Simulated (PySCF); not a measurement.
Gas-phase reaction: Si₂N + NH₂ + 2 H₂ → 2 H₂SiNH

Computed with PySCF (xtb for GFN2) and rigid-rotor harmonic-oscillator thermochemistry at 1 bar. † marks an energy on the PBE0/def2-TZVP geometry and frequencies; other levels use their own. Open shells (unrestricted): Si₂N (multiplicity 2, electronic degeneracy 4), NH₂ (multiplicity 2); the rest are closed-shell singlets. GFN2 has no spin-polarisation term. Spin-orbit splitting is ignored; it lowers the true energy and changes the entropy of Si₂N. H₂SiNH: computed as isolated molecules; such fragments, hydroxides, amides, oligomers or adducts are transient or little studied in the gas. The harmonic model lacks anharmonicity and excited electronic states, which grow with temperature; levels with a mode under 35 cm⁻¹ are left out.

ΔH° and ΔS° at 298 K: BLYP/def2-TZVP† -207 kJ, -224 J/K; GFN2-xTB -708 kJ, -225 J/K; PBE0/def2-QZVP† -243 kJ, -224 J/K; PBE0/def2-TZVP -241 kJ, -224 J/K; LDA/def2-TZVP† -329 kJ, -224 J/K.

With the heat capacities included, give log10 K (1 bar) at 500, 800, 1400, 1600, 2500 K from BLYP/def2-TZVP†, GFN2-xTB, PBE0/def2-QZVP†, PBE0/def2-TZVP, LDA/def2-TZVP†.


```
T (K)  BLYP/def2-TZVP†  GFN2-xTB  PBE0/def2-QZVP†  PBE0/def2-TZVP  LDA/def2-TZVP†
-----  ---------------  --------  ---------------  --------------  --------------
500                9.8      62.0             13.5            13.3            22.6
800                1.4      34.1              3.8             3.6             9.4
1400              -4.5      14.2             -3.2            -3.2             0.1
1600              -5.4      10.9             -4.3            -4.3            -1.5
2500              -7.7       2.7             -7.0            -7.0            -5.2
```
